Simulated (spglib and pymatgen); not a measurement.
## LiLuGe in P-62m

```cif
data_Ge3Li3Lu3
_chemical_formula_sum 'Li3 Lu3 Ge3'
_space_group_name_H-M_alt 'P-62m'
_space_group_IT_number 189
_space_group_name_Hall 'P -6 -2'
_cell_length_a 6.88510
_cell_length_b 6.88510
_cell_length_c 4.15059
_cell_angle_alpha 90.000
_cell_angle_beta 90.000
_cell_angle_gamma 120.000
loop_
_atom_site_label
_atom_site_type_symbol
_atom_site_symmetry_multiplicity
_atom_site_Wyckoff_symbol
_atom_site_fract_x
_atom_site_fract_y
_atom_site_fract_z
_atom_site_occupancy
Li1 Li 3 g 0.76726 0.76726 0.50000 1
Lu1 Lu 3 f 0.00000 0.57335 0.00000 1
Ge1 Ge 2 d 0.33333 0.66667 0.50000 1
Ge2 Ge 1 a 0.00000 0.00000 0.00000 1
```

Problem. Do the factor-group analysis of the Γ-point phonons.

Solution. Point group -6m2, 9 atoms in the primitive cell, 27 modes. Γ = 2A1' + 2A2' + 7E' + A1'' + 4A2'' + 2E''. Acoustic: E' + A2''. IR active: 6E' + 3A2''. Raman active: 2A1' + 6E' + 2E''. Silent: 2A2' + A1''. (Labels as in phonopy's character tables, standard setting.)

The structure is the DFT-relaxed one (GGA, GGA+U or r2SCAN) of Materials Project entry mp-1205878. (spglib and pymatgen; tolerance 0.01 Å.)
